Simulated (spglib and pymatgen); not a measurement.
Ba$_{2}$LiOsO$_{6}$ in Fm-3m

Space group Fm-3m (No. 225); a = b = c = 8.2094 Å, α = β = γ = 90.00°

```csv
atom,site,symmetry,x,y,z
Ba,8c,-43m,0.2500,0.2500,0.2500
Li,4b,m-3m,0.5000,0.5000,0.5000
Os,4a,m-3m,0.0000,0.0000,0.0000
O,24e,4m.m,0.0000,0.0000,0.2332
```

Question: List all atoms of the conventional cell.

Answer: 40 atoms, in fractional coordinates:

```tsv
atom	x	y	z
Ba	0.2500	0.2500	0.2500
Ba	0.2500	0.2500	0.7500
Ba	0.2500	0.7500	0.2500
Ba	0.2500	0.7500	0.7500
Ba	0.7500	0.2500	0.2500
Ba	0.7500	0.2500	0.7500
Ba	0.7500	0.7500	0.2500
Ba	0.7500	0.7500	0.7500
Li	0.0000	0.0000	0.5000
Li	0.0000	0.5000	0.0000
Li	0.5000	0.0000	0.0000
Li	0.5000	0.5000	0.5000
Os	0.0000	0.0000	0.0000
Os	0.0000	0.5000	0.5000
Os	0.5000	0.0000	0.5000
Os	0.5000	0.5000	0.0000
O	0.0000	0.0000	0.2332
O	0.0000	0.0000	0.7668
O	0.0000	0.2332	0.0000
O	0.0000	0.2668	0.5000
O	0.0000	0.5000	0.2668
O	0.0000	0.5000	0.7332
O	0.0000	0.7332	0.5000
O	0.0000	0.7668	0.0000
O	0.2332	0.0000	0.0000
O	0.2332	0.5000	0.5000
O	0.2668	0.0000	0.5000
O	0.2668	0.5000	0.0000
O	0.5000	0.0000	0.2668
O	0.5000	0.0000	0.7332
O	0.5000	0.2332	0.5000
O	0.5000	0.2668	0.0000
O	0.5000	0.5000	0.2332
O	0.5000	0.5000	0.7668
O	0.5000	0.7332	0.0000
O	0.5000	0.7668	0.5000
O	0.7332	0.0000	0.5000
O	0.7332	0.5000	0.0000
O	0.7668	0.0000	0.0000
O	0.7668	0.5000	0.5000
```

Structure: Materials Project mp-10584, relaxed with DFT. Analysis: spglib and pymatgen, 0.01 Å.
